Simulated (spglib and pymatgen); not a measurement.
Space group P4/nmm, origin choice 1 (No. 129); a = 3.5890 Å, b = 3.5890 Å, c = 5.7942 Å, α = 90.00°, β = 90.00°, γ = 90.00°

```tsv
atom	site	symmetry	x	y	z
Co	2a	-4m2	0.0000	0.0000	0.0000
P	2c	4mm	0.5000	0.0000	0.2192
Pd	2c	4mm	0.0000	0.5000	0.3807
```

The cell is strained by -3 % along [010]; perpendicular directions and fractional coordinates are kept.

Task: Give the symmetry of the changed crystal and its independent sites.

Result: Orthorhombic, point group mmm (order 8, from 16), Pearson symbol oP6. (No energy is implied.) Sites in one of the equivalent settings:

Space group Pmmn, origin choice 1 (No. 59); a = 3.481 Å, b = 3.589 Å, c = 5.794 Å, α = β = γ = 90.00°

| atom | site | symmetry | x | y | z |
|---|---|---|---|---|---|
| Co | 2a | mm2 | 0.0000 | 0.0000 | 0.0000 |
| P | 2b | mm2 | 0.5000 | 0.0000 | 0.2192 |
| Pd | 2b | mm2 | 0.0000 | 0.5000 | 0.3807 |

The structure is the DFT-relaxed one (GGA, GGA+U or r2SCAN) of Materials Project entry mp-1018673. Worked out with spglib and pymatgen to 0.01 Å.
